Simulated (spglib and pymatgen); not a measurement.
# Cs2WCl6 in Fm-3m

Space group Fm-3m (No. 225); a = 10.379 Å, b = 10.379 Å, c = 10.379 Å, α = 90.00°, β = 90.00°, γ = 90.00°

```json
[
 {"atom": "Cs", "site": "8c", "symmetry": "-43m", "x": "0.2500", "y": "0.2500", "z": "0.2500"},
 {"atom": "W", "site": "4a", "symmetry": "m-3m", "x": "0.0000", "y": "0.0000", "z": "0.0000"},
 {"atom": "Cl", "site": "24e", "symmetry": "4m.m", "x": "0.0000", "y": "0.0000", "z": "0.2303"}
]
```

Problem. Expand the sites to the full conventional cell.

Solution. 36 atoms, in fractional coordinates:

| atom | x | y | z |
|---|---|---|---|
| Cs | 0.2500 | 0.2500 | 0.2500 |
| Cs | 0.2500 | 0.2500 | 0.7500 |
| Cs | 0.2500 | 0.7500 | 0.2500 |
| Cs | 0.2500 | 0.7500 | 0.7500 |
| Cs | 0.7500 | 0.2500 | 0.2500 |
| Cs | 0.7500 | 0.2500 | 0.7500 |
| Cs | 0.7500 | 0.7500 | 0.2500 |
| Cs | 0.7500 | 0.7500 | 0.7500 |
| W | 0.0000 | 0.0000 | 0.0000 |
| W | 0.0000 | 0.5000 | 0.5000 |
| W | 0.5000 | 0.0000 | 0.5000 |
| W | 0.5000 | 0.5000 | 0.0000 |
| Cl | 0.0000 | 0.0000 | 0.2303 |
| Cl | 0.0000 | 0.0000 | 0.7697 |
| Cl | 0.0000 | 0.2303 | 0.0000 |
| Cl | 0.0000 | 0.2697 | 0.5000 |
| Cl | 0.0000 | 0.5000 | 0.2697 |
| Cl | 0.0000 | 0.5000 | 0.7303 |
| Cl | 0.0000 | 0.7303 | 0.5000 |
| Cl | 0.0000 | 0.7697 | 0.0000 |
| Cl | 0.2303 | 0.0000 | 0.0000 |
| Cl | 0.2303 | 0.5000 | 0.5000 |
| Cl | 0.2697 | 0.0000 | 0.5000 |
| Cl | 0.2697 | 0.5000 | 0.0000 |
| Cl | 0.5000 | 0.0000 | 0.2697 |
| Cl | 0.5000 | 0.0000 | 0.7303 |
| Cl | 0.5000 | 0.2303 | 0.5000 |
| Cl | 0.5000 | 0.2697 | 0.0000 |
| Cl | 0.5000 | 0.5000 | 0.2303 |
| Cl | 0.5000 | 0.5000 | 0.7697 |
| Cl | 0.5000 | 0.7303 | 0.0000 |
| Cl | 0.5000 | 0.7697 | 0.5000 |
| Cl | 0.7303 | 0.0000 | 0.5000 |
| Cl | 0.7303 | 0.5000 | 0.0000 |
| Cl | 0.7697 | 0.0000 | 0.0000 |
| Cl | 0.7697 | 0.5000 | 0.5000 |

Coordinates from mp-30234 of the Materials Project (computed, not measured). Analysis: spglib and pymatgen, 0.01 Å.
